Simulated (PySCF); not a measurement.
Gas-phase reaction: HCOOH + CH3OCH3 = CH3OH + 2 HCHO (formaldehyde)

Method: PySCF energies (xtb for GFN2) plus ideal-gas RRHO corrections (1 bar). The comparison is the NASA 1993 polynomial table, which mixes measured and estimated data. † marks an energy on the PBE0/def2-TZVP geometry and frequencies; other levels use their own. CCSD(T) freezes the core. All species are closed-shell singlets. CCSD(T) isn't extrapolated to the basis-set limit.

CCSD(T)/def2-SVP† gives ΔH°(298 K) = 140.1 kJ.

Q: What does GFN2-xTB give, and where does the table lie?

A: GFN2-xTB: 231.0 kJ. Table: 144.6 kJ.
